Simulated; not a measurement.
## NiGe in P-6m2

Space group P-6m2 (No. 187); a = b = 3.5719 Å, c = 2.6372 Å, α = β = 90.00°, γ = 120.00°

```tsv
atom	site	symmetry	x	y	z
Ni	1a	-6m2	0.0000	0.0000	0.0000
Ge	1f	-6m2	0.6667	0.3333	0.5000
```

Task: Decompose the zone-centre vibrations into irreducible representations and say which are IR or Raman active.

Result: Point group -6m2, 2 atoms in the primitive cell, 6 modes. Γ = 2E' + 2A2''. Acoustic: E' + A2''. IR active: E' + A2''. Raman active: E'. Silent: none. (Labels as in phonopy's character tables, standard setting.)

Relaxed structure: PBE, not spin-polarised, no dispersion term. This is a model phase: the elements were set into a structure type, and it need not exist. Analysis: spglib and pymatgen, 0.01 Å.
